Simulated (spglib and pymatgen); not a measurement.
Space group P4/mbm (No. 127); a = b = 7.337 Å, c = 4.420 Å, α = β = γ = 90.00°

| atom | site | symmetry | x | y | z |
|---|---|---|---|---|---|
| Yb | 4h | m.2m | 0.1739 | 0.3261 | 0.5000 |
| In | 2a | 4/m.. | 0.0000 | 0.0000 | 0.0000 |
| Ge | 4g | m.2m | 0.3778 | 0.1222 | 0.0000 |

What layers does a cut along (100) meet, and what is the surface unit cell?

Surface mesh 4.420 Å × 7.337 Å, angle 90.0°, area 32.43 Å². The stacking repeats (up to a lateral shift) every 7.337 Å. Layers (atoms within 0.1 Å grouped), per mesh:

```json
[
 {"layer": "1", "height (Å)": "0.00", "atoms": "Yb", "gap to next (Å)": "0.38"},
 {"layer": "2", "height (Å)": "0.38", "atoms": "Ge", "gap to next (Å)": "0.90"},
 {"layer": "3", "height (Å)": "1.28", "atoms": "In", "gap to next (Å)": "0.90"},
 {"layer": "4", "height (Å)": "2.17", "atoms": "Ge", "gap to next (Å)": "0.38"},
 {"layer": "5", "height (Å)": "2.55", "atoms": "Yb", "gap to next (Å)": "1.12"},
 {"layer": "6", "height (Å)": "3.67", "atoms": "Yb", "gap to next (Å)": "0.38"},
 {"layer": "7", "height (Å)": "4.05", "atoms": "Ge", "gap to next (Å)": "0.90"},
 {"layer": "8", "height (Å)": "4.94", "atoms": "In", "gap to next (Å)": "0.90"},
 {"layer": "9", "height (Å)": "5.84", "atoms": "Ge", "gap to next (Å)": "0.38"},
 {"layer": "10", "height (Å)": "6.22", "atoms": "Yb", "gap to next (Å)": "1.12"}
]
```

The structure is the DFT-relaxed one (GGA, GGA+U or r2SCAN) of Materials Project entry mp-20591. (spglib and pymatgen; tolerance 0.01 Å.)
